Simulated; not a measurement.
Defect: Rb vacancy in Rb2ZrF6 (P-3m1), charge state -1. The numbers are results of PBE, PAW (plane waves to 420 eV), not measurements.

Input file:

Input for a build of the program from before 0.2:
```yaml
crystal:
  lattice:
    - [12.52119798, 0.0, 0.0]
    - [-6.26059898, 10.84367554, 0.0]
    - [0.0, 0.0, 9.89014774]
  atoms:
    - { symbol: Rb, position: [0.1662426, 0.3330113, 0.8462592] }
    - { symbol: Rb, position: [0.1661721, 0.8326215, 0.343518] }
    - { symbol: Rb, position: [0.1687245, 0.8340603, 0.8459049] }
    - { symbol: Rb, position: [0.66623, 0.3326458, 0.3436632] }
    - { symbol: Rb, position: [0.6650371, 0.3298523, 0.8458587] }
    - { symbol: Rb, position: [0.6665131, 0.833168, 0.3438733] }
    - { symbol: Rb, position: [0.6650935, 0.8342731, 0.8457834] }
    - { symbol: Rb, position: [0.3214564, 0.1778206, 0.1734848] }
    - { symbol: Rb, position: [0.3311133, 0.1680974, 0.6542751] }
    - { symbol: Rb, position: [0.3211493, 0.6421605, 0.1739812] }
    - { symbol: Rb, position: [0.330848, 0.6620748, 0.6538968] }
    - { symbol: Rb, position: [0.8561352, 0.1777498, 0.1734682] }
    - { symbol: Rb, position: [0.8369288, 0.1679781, 0.6538603] }
    - { symbol: Rb, position: [0.8328298, 0.6664157, 0.1584078] }
    - { symbol: Rb, position: [0.8329447, 0.6662716, 0.6517014] }
    - { symbol: Zr, position: [-0.0015858, -0.0031918, -0.0022586] }
    - { symbol: Zr, position: [-0.0003985, -0.0010975, 0.5024458] }
    - { symbol: Zr, position: [-0.001975, 0.5010118, -0.0023962] }
    - { symbol: Zr, position: [-0.0011119, 0.499655, 0.5026363] }
    - { symbol: Zr, position: [0.4995868, -0.0007629, 0.0021898] }
    - { symbol: Zr, position: [0.499518, -0.000852, 0.5014438] }
    - { symbol: Zr, position: [0.5025296, 0.5008041, -0.0023905] }
    - { symbol: Zr, position: [0.5008393, 0.5000813, 0.50241] }
    - { symbol: F, position: [0.4217851, 0.0783678, 0.387572] }
    - { symbol: F, position: [0.4220107, 0.0779893, 0.886048] }
    - { symbol: F, position: [0.4295775, 0.586152, 0.3910287] }
    - { symbol: F, position: [0.425064, 0.5804679, 0.8834179] }
    - { symbol: F, position: [0.913929, 0.0701152, 0.3905168] }
    - { symbol: F, position: [0.9193563, 0.0751353, 0.8840352] }
    - { symbol: F, position: [0.9193944, 0.5787638, 0.388619] }
    - { symbol: F, position: [0.9193649, 0.580269, 0.8849621] }
    - { symbol: F, position: [0.0760183, 0.422176, 0.1091133] }
    - { symbol: F, position: [0.0758636, 0.4230916, 0.6204941] }
    - { symbol: F, position: [0.0757585, 0.9172404, 0.1124446] }
    - { symbol: F, position: [0.0756692, 0.9170822, 0.6168853] }
    - { symbol: F, position: [0.5812858, 0.4229964, 0.1128522] }
    - { symbol: F, position: [0.5829913, 0.4241095, 0.6162224] }
    - { symbol: F, position: [0.5779611, 0.9202104, 0.1150602] }
    - { symbol: F, position: [0.5773859, 0.9199851, 0.6154587] }
    - { symbol: F, position: [0.4301025, 0.34302, 0.3907252] }
    - { symbol: F, position: [0.4260115, 0.3439379, 0.8830551] }
    - { symbol: F, position: [0.420245, 0.8420195, 0.3876945] }
    - { symbol: F, position: [0.4210125, 0.8431966, 0.8855315] }
    - { symbol: F, position: [0.912413, 0.3423939, 0.3912253] }
    - { symbol: F, position: [0.9181558, 0.3438279, 0.8836032] }
    - { symbol: F, position: [0.9198821, 0.8403574, 0.3883798] }
    - { symbol: F, position: [0.9196245, 0.8391626, 0.88458] }
    - { symbol: F, position: [0.0768638, 0.1531313, 0.1101543] }
    - { symbol: F, position: [0.0766701, 0.152437, 0.6203065] }
    - { symbol: F, position: [0.0757078, 0.6574388, 0.1129966] }
    - { symbol: F, position: [0.075731, 0.6579543, 0.6163534] }
    - { symbol: F, position: [0.5786959, 0.1567508, 0.1149586] }
    - { symbol: F, position: [0.5787344, 0.1565083, 0.6147324] }
    - { symbol: F, position: [0.5804887, 0.6572208, 0.1130026] }
    - { symbol: F, position: [0.5828259, 0.658148, 0.6165246] }
    - { symbol: F, position: [0.1566511, 0.069284, 0.3907647] }
    - { symbol: F, position: [0.1558295, 0.0747019, 0.8842324] }
    - { symbol: F, position: [0.1557126, 0.585423, 0.3904838] }
    - { symbol: F, position: [0.1554033, 0.5805255, 0.8838597] }
    - { symbol: F, position: [0.6566639, 0.07688, 0.3876343] }
    - { symbol: F, position: [0.6557743, 0.0770046, 0.8858119] }
    - { symbol: F, position: [0.6590365, 0.57946, 0.3876995] }
    - { symbol: F, position: [0.6609828, 0.580615, 0.88595] }
    - { symbol: F, position: [0.3452259, 0.4218568, 0.1084108] }
    - { symbol: F, position: [0.3476817, 0.4230359, 0.6207271] }
    - { symbol: F, position: [0.3420701, 0.9208782, 0.1147392] }
    - { symbol: F, position: [0.3423981, 0.9214619, 0.6152308] }
    - { symbol: F, position: [0.8413086, 0.4232928, 0.11251] }
    - { symbol: F, position: [0.8410435, 0.4232929, 0.6170105] }
    - { symbol: F, position: [0.8413447, 0.9176637, 0.1122993] }
    - { symbol: F, position: [0.8413871, 0.9177572, 0.6165497] }
  symmetry: { detect: false }
basis:
  ecutwfc: 420
  ecutrho_ratio: 4
  xc_grid: 2
kpoints:
  mp_grid: { grid: [1, 1, 1] }
hamiltonian:
  xc: pbe
  dispersion: none
  pseudopotentials: { kind: paw }
total_charge: -1
scf:
  occupations: { method: fermi_dirac, width: 0.01 }
  n_bands: 306
  lower_state_search: "off"
relax:
  f_tol: 0.025
  max_steps: 70
  adjacent_minimum: "off"
  escape_saddle: false
output:
  forces: true
```

Output (shortened: later set-up and iteration lines, positions, band rows cut):

```
Relaxation: its limit of steps is 70 (relax.max_steps)
WARN dft: RAYON_NUM_THREADS=4 ignored (pool sized by the plan → 4); use --threads N
Pseudopotentials: kind: paw
Pseudopotential: Rb, paw, valence charge 9
Pseudopotential: Zr, paw, valence charge 12
Pseudopotential: F, paw, valence charge 7
Functional definition: PBE
Crystal: 71 atoms, lattice volume = 1342.843 Å³
Basis set: ecut = 420 eV, 26241 PW (Γ), exchange–correlation on 180×180×144 points (8 copies of the dense FFT grid, shifted against one another)
Bands: 306, of which v1, the nominal top of the filled ones, is band 284 counted from 1 (283 counted from 0)
Symmetry: 1 space group operations
k-points: 1
Initial density: superposition of atomic densities (neutral atoms scaled as one to the charged cell's electrons …
Initial wavefunctions: pseudopotential atomic-orbital guess
Eigensolver: davidson (1 slots, one band per worker (no LLC map))
Functional: x = pbe(κ = 0.804, μ = 0.2195149727645171), c = pbe(β = 0.06672455060314922)
SCF iter   1: F=—  HF=-121387.013049 eV  |F-HF|=—  |Δ(HF+E_count)|=         —  Δρ=4.01e-3  dr2=1.42e-1  ethr=1.77e-3  ⟨swp⟩=6.0  Hψ=1179  notcnv=0
all-band conjugate gradients solve this SCF's bands
preconditioner: auto → Resta (q_TF=auto, 2.364 Å⁻¹)
SCF iter   2: F=—  HF=-121386.990023 eV  |F-HF|=—  |Δ(HF+E_count)|=   2.30e-2  Δρ=9.07e-4  dr2=1.62e-2  ethr=2.51e-5  ⟨swp⟩=3.0  Hψ=652  notcnv=0
SCF iter   3: F=—  HF=-121386.987806 eV  |F-HF|=—  |Δ(HF+E_count)|=   2.22e-3  Δρ=4.01e-4  dr2=3.48e-3  ethr=2.84e-6  ⟨swp⟩=4.0  Hψ=478  notcnv=0
SCF iter   4: F=—  HF=-121386.986764 eV  |F-HF|=—  |Δ(HF+E_count)|=   1.04e-3  Δρ=1.68e-4  dr2=7.52e-4  ethr=6.13e-7  ⟨swp⟩=2.0  Hψ=428  notcnv=0
SCF iter   5: F=—  HF=-121386.986803 eV  |F-HF|=—  |Δ(HF+E_count)|=   3.84e-5  Δρ=4.69e-5  dr2=5.56e-5  ethr=1.32e-7  ⟨swp⟩=2.0  Hψ=493  notcnv=0
SCF iter   6: F=-121386.986790 eV  HF=-121386.986800 eV  |F-HF|=1.04e-5  |Δ(HF+E_count)|=   2.49e-6  Δρ=3.27e-5  dr2=1.09e-5  ethr=2.75e-9  ⟨swp⟩=4.0  Hψ=1024  notcnv=0
SCF 1 converged in 6 iterations: F = -121386.986790 eV  dr2 = 1.09e-5
relax step   1: F+E_penalty+E_count = -121386.98678967 eV  Δ(F+E_penalty+E_count) = +0.000e0 eV  max|allowed force component| = 3.120e-1 eV/Å  Δτ_max = 0.0000 Å  (6 SCF iters, dr2 threshold 1.56e-5 eV, accepted)
density extrapolation: transplant  |δρ|_rms = 4.192e-2 e/Å³  SAD shift = 9.141e-2 e/Å³
SCF 2 converged in 7 iterations: F = -121387.101029 eV  dr2 = 1.74e-6
relax step   2: F+E_penalty+E_count = -121387.10102924 eV  Δ(F+E_penalty+E_count) = -1.142e-1 eV  max|allowed force component| = 1.292e-1 eV/Å  Δτ_max = 0.0628 Å  (7 SCF iters, dr2 threshold 6.08e-6 eV, accepted)
density extrapolation: transplant  |δρ|_rms = 4.166e-2 e/Å³  SAD shift = 4.800e-2 e/Å³
SCF 3 converged in 7 iterations: F = -121387.115679 eV  dr2 = 4.64e-7
relax step   3: F+E_penalty+E_count = -121387.11567936 eV  Δ(F+E_penalty+E_count) = -1.465e-2 eV  max|allowed force component| = 2.837e-2 eV/Å  Δτ_max = 0.0284 Å  (7 SCF iters, dr2 threshold 1.04e-6 eV, accepted)
density extrapolation: transplant  |δρ|_rms = 4.170e-2 e/Å³  SAD shift = 1.314e-2 e/Å³
SCF 4 converged in 7 iterations: F = -121387.116509 eV  dr2 = 4.57e-8
relax step   4: F+E_penalty+E_count = -121387.11650874 eV  Δ(F+E_penalty+E_count) = -8.294e-4 eV  max|allowed force component| = 1.222e-2 eV/Å  Δτ_max = 0.0129 Å  (7 SCF iters, accepted)
SCF converged after 7 iterations
Free energy (F): -121387.116509 eV
Harris-Foulkes:  -121387.116509 eV  (|F-HF|=3.07e-8)
Internal energy: -121387.116509 eV  (E = F + TS)
E sigma→0 (E₀):  -121387.116509 eV
Fermi energy:    4.259422 eV
--- Per-component energies (eV) ---
  E_band       = -4809.341574
  E_kinetic    = 15484.784185
  E_local      = -50499.031224  (includes V_loc(G=0)·N_el)
  E_nonlocal   = 6712.127160
  E_hartree    = 18182.563959
  E_xc         = -7115.162016
  E_vxc        = -8529.616420  (∫ρ·V_xc dr)
  E_paw        = -72508.064773  (= ΣΔE_a)
  E_vpaw       = -4342.835078  (= ΣTr[D̂ρ^β])
  E_aug_tail   = 0.099100  (compensation charges beyond the density's cutoff)
  E_ewald      = -31644.432900
  E_smearing   = -0.000000  (= −TS)
  E_closure    = -0.000000  (closes the sum)
  E_deformation_potential = -11.680115  (in the stress; not in F)
  Σ components = -121387.116509   (vs F -121387.116509, Δ=0.00e0)
  [band-id]    e_kinetic+e_local+e_nonlocal+2·e_hartree+e_vxc+e_vpaw+e_augmentation_tail = -4809.344360   (vs E_band -4809.341574, Δ=-2.79e-3)
--- Forces (eV/Å), atoms counted from 1 ---
  atom   1  Rb    -0.00018180    -0.00003847     0.00171705
  atom   2  Rb    -0.00063683    -0.00019156     0.00212357
  atom   3  Rb     0.00244048     0.00143603     0.00041885
  atom   4  Rb     0.00005705     0.00022459     0.00206169
  atom   5  Rb     0.00015055    -0.00276192     0.00057876
  atom   6  Rb     0.00036570    -0.00015143     0.00183427
  atom   7  Rb    -0.00231591     0.00137922     0.00053043
  atom   8  Rb    -0.00026189     0.00062272     0.00423734
  atom   9  Rb     0.00086202    -0.00056104    -0.00008807
  atom  10  Rb    -0.00042544    -0.00023497     0.00442954
  atom  11  Rb     0.00005674     0.00124488    -0.00011631
  atom  12  Rb     0.00051054    -0.00020690     0.00418719
  atom  13  Rb    -0.00090964    -0.00041261    -0.00009556
  atom  14  Rb     0.00017168     0.00015343    -0.00040226
  atom  15  Rb     0.00019876     0.00021277     0.00046619
  atom  16  Zr    -0.00017017    -0.01222476    -0.00677915
  atom  17  Zr    -0.00011890    -0.00859896     0.00435418
  atom  18  Zr    -0.01028857     0.00562943    -0.00684811
  atom  19  Zr    -0.00757593     0.00396832     0.00411597
  atom  20  Zr     0.00070046     0.00000137    -0.00941513
  atom  21  Zr     0.00043790    -0.00014757     0.00317672
  atom  22  Zr     0.01055956     0.00675165    -0.00678882
  atom  23  Zr     0.00720839     0.00452216     0.00423023
  atom  24  F     -0.00264470     0.00195847    -0.00081380
  atom  25  F     -0.00230815     0.00185956     0.00139028
  atom  26  F     -0.00199089     0.00112417    -0.00205466
  atom  27  F      0.00221350    -0.00203913     0.00111684
  atom  28  F     -0.00152854     0.00099716    -0.00205468
  atom  29  F      0.00297388    -0.00066764     0.00050741
  atom  30  F      0.00093325     0.00004238    -0.00116588
  atom  31  F      0.00293746    -0.00116689     0.00195591
  atom  32  F      0.00460888    -0.00257453     0.00330878
  atom  33  F      0.00067921    -0.00052238    -0.00014704
  atom  34  F     -0.00068140     0.00028711     0.00020422
  atom  35  F     -0.00237742     0.00133356    -0.00144868
  atom  36  F     -0.00123916    -0.00036266     0.00025563
  atom  37  F     -0.00290303     0.00068949    -0.00099178
  atom  38  F     -0.00190915     0.00027970    -0.00083585
  atom  39  F      0.00100313    -0.00058357    -0.00190738
  atom  40  F     -0.00008476    -0.00199486    -0.00220897
  atom  41  F     -0.00143919     0.00250798     0.00061302
  atom  42  F     -0.00039159    -0.00298902    -0.00082161
  atom  43  F     -0.00031676    -0.00281149     0.00147265
  atom  44  F      0.00015861    -0.00192408    -0.00192991
  atom  45  F      0.00074694     0.00289231     0.00107537
  atom  46  F     -0.00030480     0.00079965    -0.00098429
  atom  47  F     -0.00064262     0.00320819     0.00207423
  atom  48  F     -0.00007447     0.00560169     0.00293071
  atom  49  F      0.00014203     0.00089253     0.00009155
  atom  50  F      0.00104467    -0.00087886     0.00021326
  atom  51  F      0.00047423    -0.00278635    -0.00118846
  atom  52  F      0.00047077    -0.00160900    -0.00073416
  atom  53  F      0.00024821     0.00106250    -0.00181162
  atom  54  F      0.00070467    -0.00100605    -0.00022622
  atom  55  F     -0.00016809    -0.00286264    -0.00138143
  atom  56  F      0.00193246     0.00126940    -0.00196648
  atom  57  F     -0.00291373    -0.00107281     0.00087318
  atom  58  F      0.00158128     0.00089294    -0.00199629
  atom  59  F     -0.00176323    -0.00230898     0.00039227
  atom  60  F      0.00271477     0.00135579    -0.00070772
  atom  61  F      0.00240952     0.00098319     0.00137525
  atom  62  F     -0.00057690    -0.00100844    -0.00105952
  atom  63  F     -0.00256250    -0.00249524     0.00203074
  atom  64  F     -0.00442113    -0.00239056     0.00359753
  atom  65  F     -0.00099875    -0.00025249    -0.00007133
  atom  66  F      0.00112834     0.00149715    -0.00066059
  atom  67  F     -0.00113947    -0.00053916    -0.00188247
  atom  68  F      0.00051998     0.00062877     0.00016807
  atom  69  F      0.00227273     0.00126556    -0.00150740
  atom  70  F      0.00044754     0.00121929     0.00025797
  atom  71  F      0.00219877     0.00157781    -0.00135911
  max |Σ_I F_I| component: 8.39e-5 eV/Å
--- Band table ---
  band table: none
--- Relaxed structure (4 steps of the walk, 4 accepted, 0 SCFs on fresh bases) ---
  F+E_penalty+E_count = -121387.11650874 eV   max|allowed force component| = 1.222e-2 eV/Å
```
